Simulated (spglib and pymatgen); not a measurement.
## KLu(CO₃)₂: one structure

KLu(CO3)2: monoclinic, a = 8.4617 Å, b = 9.3999 Å, c = 6.8624 Å, α = 90.00°, β = 110.77°, γ = 90.00°.

**Question.** Give the spacings of the planes (3 1 -2) and (-2 1 2) and the angle between them.

**Answer.** d(3 1 -2) = 2.437 Å, d(-2 1 2) = 2.930 Å, angle between normals 143.0°; both lie in the zone [4 -2 5].

**Question.** Compute d for (211) and (301) and their interplanar angle.

**Answer.** d(211) = 2.801 Å, d(301) = 2.182 Å, angle between normals 18.6°; both lie in the zone [1 1 -3].

**Question.** Compute d for (1 -2 1) and (3 -1 -1) and their interplanar angle.

**Answer.** d(1 -2 1) = 3.170 Å, d(3 -1 -1) = 2.697 Å, angle between normals 59.0°; both lie in the zone [345].

The structure is the DFT-relaxed one (GGA, GGA+U or r2SCAN) of Materials Project entry mp-1211517. By spglib and pymatgen, symprec 0.01 Å.
